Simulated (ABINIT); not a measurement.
**Input and output of a self-consistent single point for Tl (P6_3/mmc, 2 atoms in the cell) (ABINIT)**

Method of the run: PBE, norm-conserving pseudopotentials (PseudoDojo nc-sr-05 PBE standard) (plane waves; ABINIT).

Input as run:

```
# Tl, PseudoDojo nc-sr-05 PBE standard
pp_dirpath "./"
pseudos "Tl.upf"
acell 6.5283842427 6.5283842427 10.5402724930
rprim
         1.0000000000   -0.0000000111    0.0000000000
        -0.4999999904    0.8660254093    0.0000000000
         0.0000000000    0.0000000000    1.0000000000
natom 2
ntypat 1
znucl 81
typat 1 1
xcart
         0.0000000418    3.7691643999    2.6350681232
         3.2641921423    1.8845821637    7.9052043697
ecut 30
ixc 11
occopt 7
tsmear 0.00734986
nband 18
kptopt 1
ngkpt 11 11 6
nshiftk 1
shiftk 0 0 0
nstep 100
tolvrs 1.0e-10
prtwf 0
prtden 0
prtvol 1
enunit 1
```

Output (repeated stretches shortened):

```
 Symmetries : space group P6_3/m m c (#194); Bravais hP (primitive hexag.)

 -outvars: echo values of preprocessed input variables --------
            acell      6.5283842427E+00  6.5283842427E+00  1.0540272493E+01 Bohr
             ecut      3.00000000E+01 Hartree
           enunit           1
              ixc          11
         kptrlatt       11    0    0      0   11    0      0    0    6
          kptrlen      6.32416350E+01
            natom           2
            nband          18
            ngfft          36      36      54
             nkpt          64
            nstep         100
             nsym          24
           ntypat           1
           occopt           7
            rprim      1.0000000000E+00 -1.1100000000E-08  0.0000000000E+00
                      -4.9999999040E-01  8.6602540930E-01  0.0000000000E+00
                       0.0000000000E+00  0.0000000000E+00  1.0000000000E+00
          spgroup         194
           tolvrs      1.00000000E-10
           tsmear      7.34986000E-03 Hartree
            typat      1  1
             xred      3.3333333335E-01  6.6666666669E-01  2.5000000000E-01
                       6.6666666668E-01  3.3333333335E-01  7.5000000000E-01
            znucl       81.00000

== DATASET  1 ==================================================================

 Exchange-correlation functional for the present dataset will be:
  GGA: Perdew-Burke-Ernzerhof functional - ixc=11
 Citation for XC functional:
  J.P.Perdew, K.Burke, M.Ernzerhof, PRL 77, 3865 (1996)

 Real(R)+Recip(G) space primitive vectors, cartesian coordinates (Bohr,Bohr^-1):
 R(1)=  6.5283842 -0.0000001  0.0000000  G(1)=  0.1531773  0.0884369  0.0000000
 R(2)= -3.2641921  5.6537466  0.0000000  G(2)=  0.0000000  0.1768739  0.0000000
 R(3)=  0.0000000  0.0000000 10.5402725  G(3)=  0.0000000  0.0000000  0.0948742
 Unit cell volume ucvol=  3.8903967E+02 bohr^3
 Angles (23,13,12)=  9.00000000E+01  9.00000000E+01  1.20000000E+02 degrees

 getcut: wavevector=  0.0000  0.0000  0.0000  ngfft=  36  36  54
         ecut(hartree)=     30.000   => boxcut(ratio)=   2.07786

12 -101130 3 -1 2026                          pspcod,pspxc,lmax,lloc,mmax
     nproj     3     2     2     1

   1.51836983E+03                                ecore*ucvol(ha*bohr**3)

 newkpt: prtvol=0 or 1, do not print more k-points.
_setup2: Arith. and geom. avg. npw (full set) are    3053.189    3053.169

--- !BeginCycle
solver: {iscf: 7, nstep: 100, nline: 4, wfoptalg: 0, }
tolerances: {tolvrs: 1.00E-10, }
...

     iter   Etot(hartree)      deltaE(h)  residm     vres2
 ETOT  1  -120.62797242952    -1.206E+02 6.343E-01 2.741E+01
 ETOT  2  -121.13395920809    -5.060E-01 2.623E-02 1.836E+01
 ETOT  3  -121.13866723405    -4.708E-03 1.883E-03 9.903E-01
 ETOT  4  -121.13893347034    -2.662E-04 2.159E-03 3.314E-02
 ETOT  5  -121.13894233088    -8.861E-06 8.714E-04 1.024E-03
 ETOT  6  -121.13894258820    -2.573E-07 8.155E-04 6.973E-06
 ETOT  7  -121.13894258966    -1.468E-09 2.038E-04 4.637E-07
 ETOT  8  -121.13894258978    -1.172E-10 3.887E-04 3.547E-08
 ETOT  9  -121.13894258979    -8.072E-12 1.979E-04 9.246E-11

 At SCF step    9       vres2   =  9.25E-11 < tolvrs=  1.00E-10 =>converged.

 Cartesian components of stress tensor (hartree/bohr^3)
  sigma(1 1)= -9.54779718E-05  sigma(3 2)=  0.00000000E+00
  sigma(2 2)= -9.54779710E-05  sigma(3 1)=  0.00000000E+00
  sigma(3 3)= -7.94786892E-05  sigma(2 1)=  1.47801956E-13

 ----iterations are completed or convergence reached----

 reduced coordinates (array xred) for    2 atoms
       0.333333333349      0.666666666686      0.249999999995
       0.666666666682      0.333333333352      0.749999999995
 cartesian forces (eV/Angstrom) at end:
    1      0.00000000000000    -0.00000000000000    -0.00000000000000
    2     -0.00000000000000     0.00000000000000     0.00000000000000
 frms,max,avg= 1.0196083E-26 1.7143139E-26   0.000E+00  0.000E+00  0.000E+00 e/A
 length scales=  6.528384242700  6.528384242700 10.540272493000 bohr
              =  3.454672150155  3.454672150155  5.577671975624 angstroms
 Fermi (or HOMO) energy (eV) =   6.58382   Average Vxc (eV)= -10.48276
 Eigenvalues (   eV  ) for nkpt=  64  k points:
 kpt#   1, nband= 18, wtk=  0.00138, kpt=  0.0000  0.0000  0.0000 (reduced coord)
  -5.20724   -4.99748   -4.96917   -4.96917   -4.91901   -4.91901   -4.84261   -4.84261
  -4.52602   -4.52602   -3.38838    1.38554    3.76218   14.63381   14.63381   16.65701
  16.65703   16.95444
 prteigrs : prtvol=0 or 1, do not print more k-points.

--- !EnergyTerms
comment             : Components of total free energy in Hartree
kinetic             :  6.27160806721263E+01
hartree             :  2.05924761691856E+01
xc                  : -3.78983965131295E+01
Ewald energy        : -8.42385970203294E+01
psp_core            :  3.90286634943398E+00
local_psp           : -7.31758213118944E+01
non_local_psp       : -1.30368550876574E+01
internal            : -1.21138246742265E+02
'-kT*entropy'       : -6.95847524403858E-04
total_energy        : -1.21138942589789E+02
total_energy_eV     : -3.29635826720526E+03
band_energy         : -3.05301833908704E+00
...

-Cartesian components of stress tensor (GPa)         [Pressure=  2.6522E+00 GPa]
- sigma(1 1)= -2.80905844E+00  sigma(3 2)=  0.00000000E+00
- sigma(2 2)= -2.80905842E+00  sigma(3 1)=  0.00000000E+00
- sigma(3 3)= -2.33834337E+00  sigma(2 1)=  4.34848295E-09

 Calculation completed.
```

The run converged in 9 iterations.

The starting cell comes from a database of computed structures (which also holds hypothetical and non-ambient phases and stackings), without a prior relaxation at this level. Its lattice was rescaled by a random factor within 2.5 % of one.

Cost on one core of a shared machine: roughly 70 s.
